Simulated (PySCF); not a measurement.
C5H6O2, SMILES C=CO[C@H]1OC=C1.

The structure is a stationary point at ωB97X-D3(BJ)/def2-SVP. The structure was generated by enumeration; whether it is a known compound was not checked. One conformer was computed; it need not be the lowest.

Method: ωB97X-D3(BJ)/def2-SVP in PySCF.

Frequencies are harmonic and unscaled.

Computed vibrational spectrum:
```tsv
mode	ν (cm⁻¹)	IR (km/mol)	moving atoms (share of kinetic energy)
1	111	2.4	C 49 %, O 33 %, H 17 %
2	170	3.4	H 43 %, C 42 %, O 15 %
3	191	6.4	C 49 %, O 26 %, H 25 %
4	311	5.4	C 49 %, H 26 %, O 25 %
5	411	4.4	C 45 %, O 32 %, H 23 %
6	575	4.7	C 50 %, H 28 %, O 22 %
7	649	12.1	O 50 %, H 25 %, C 25 %
8	718	33.3	H 77 %, C 16 %
9	729	8.8	H 62 %, C 29 %, O 9 %
10	886	103.9	C 51 %, O 40 %, H 8 %
11	893	54.6	H 73 %, C 27 %
12	943	1.2	H 49 %, C 45 %
13	965	8.3	H 51 %, C 37 %, O 13 %
14	974	15.7	C 54 %, H 36 %, O 11 %
15	1008	24.0	H 48 %, C 30 %, O 21 %
16	1011	24.8	H 79 %, C 16 %
17	1067	114.9	H 62 %, O 20 %, C 18 %
18	1109	33.8	C 51 %, H 32 %, O 17 %
19	1204	46.5	H 44 %, C 41 %, O 15 %
20	1235	37.5	H 67 %, C 24 %, O 8 %
21	1288	194.1	C 44 %, H 31 %, O 25 %
22	1350	3.4	H 49 %, C 40 %, O 11 %
23	1366	107.3	H 68 %, O 17 %, C 15 %
24	1415	115.5	H 64 %, C 33 %
25	1435	21.3	H 75 %, C 25 %
26	1680	29.1	C 88 %, H 12 %
27	1746	136.7	C 85 %, H 13 %
28	3099	20.7	H 92 %
29	3198	0.7	H 95 %
30	3236	10.7	H 91 %, C 9 %
31	3256	4.1	H 91 %, C 9 %
32	3304	1.7	H 89 %, C 11 %
33	3328	2.3	H 90 %, C 10 %
```
